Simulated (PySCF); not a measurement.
Gas-phase reaction: GeH2Cl2 + 2 Cl ⇌ GeHCl3 + HCl

Method: PySCF energies (xtb for GFN2) plus ideal-gas RRHO corrections (1 bar). † marks an energy on the PBE0/def2-TZVP geometry and frequencies; other levels use their own. CCSD(T) freezes the core. Open shells (unrestricted): Cl (multiplicity 2); the rest are closed-shell singlets. GFN2 has no spin-polarisation term. Spin-orbit splitting is ignored; it lowers the true energy and changes the entropy of Cl. Ge: all electrons, no relativistic terms. CCSD(T) isn't extrapolated to the basis-set limit.

BLYP/def2-TZVP† gives ΔH°(298 K) = -456 kJ.

What do CCSD(T)/def2-TZVPP†, PBE/def2-TZVP†, GFN2-xTB give?

CCSD(T)/def2-TZVPP†: -469 kJ; PBE/def2-TZVP†: -496 kJ; GFN2-xTB: -474 kJ. For scale, ΔH°(298 K) is -456 kJ at this level, -491 kJ at ωB97M-V/def2-TZVP†, and runs from -575 to -292 kJ over the 20 levels computed.
